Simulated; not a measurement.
## BaTiS3 in P6₃cm

Space group P6₃cm (No. 185); a = 11.778 Å, b = 11.778 Å, c = 5.929 Å, α = 90.00°, β = 90.00°, γ = 120.00°

```csv
atom,site,symmetry,x,y,z
Ba,6c,..m,0.3353,0.3353,0.2907
Ti,4b,3..,0.3333,0.6667,0.1348
Ti,2a,3.m,0.0000,0.0000,0.4222
S,6c,..m,0.1650,0.1650,0.7052
S,12d,1,0.1700,0.4993,0.3498
```

Expand the sites to the full conventional cell.

30 atoms, in fractional coordinates:

```csv
atom,x,y,z
Ba,0.0000,0.3353,0.7907
Ba,0.0000,0.6647,0.2907
Ba,0.3353,0.0000,0.7907
Ba,0.3353,0.3353,0.2907
Ba,0.6647,0.0000,0.2907
Ba,0.6647,0.6647,0.7907
Ti,0.3333,0.6667,0.1348
Ti,0.3333,0.6667,0.6348
Ti,0.6667,0.3333,0.1348
Ti,0.6667,0.3333,0.6348
Ti,0.0000,0.0000,0.4222
Ti,0.0000,0.0000,0.9222
S,0.0000,0.1650,0.2052
S,0.0000,0.8350,0.7052
S,0.1650,0.0000,0.2052
S,0.1650,0.1650,0.7052
S,0.8350,0.0000,0.7052
S,0.8350,0.8350,0.2052
S,0.1700,0.4993,0.3498
S,0.1700,0.6707,0.8498
S,0.3293,0.4993,0.8498
S,0.3293,0.8300,0.3498
S,0.4993,0.1700,0.3498
S,0.4993,0.3293,0.8498
S,0.5007,0.6707,0.3498
S,0.5007,0.8300,0.8498
S,0.6707,0.1700,0.8498
S,0.6707,0.5007,0.3498
S,0.8300,0.3293,0.3498
S,0.8300,0.5007,0.8498
```

Cell and atoms are relaxed ones (PBE, not spin-polarised, no dispersion term). These elements were put into this structure type; it need not be a real phase. Worked out with spglib and pymatgen to 0.01 Å.
